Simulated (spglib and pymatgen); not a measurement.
## In2S3 structure problem

In2S3: tetragonal, a = 7.6800 Å, b = 7.6800 Å, c = 32.6195 Å, α = 90.00°, β = 90.00°, γ = 90.00°.

Compute d for (-1 0 3) and (232) and their interplanar angle.

d(-1 0 3) = 6.273 Å, d(232) = 2.112 Å, angle between normals 112.0°; both lie in the zone [-9 8 -3].

Give the spacings of the planes (-1 -1 3) and (122) and the angle between them.

d(-1 -1 3) = 4.858 Å, d(122) = 3.361 Å, angle between normals 137.6°; both lie in the zone [-8 5 -1].

Give the spacings of the planes (2 -2 3) and (-1 0 3) and the angle between them.

d(2 -2 3) = 2.634 Å, d(-1 0 3) = 6.273 Å, angle between normals 114.9°; both lie in the zone [-6 -9 -2].

Coordinates from mp-22216 of the Materials Project (computed, not measured). By spglib and pymatgen, symprec 0.01 Å.
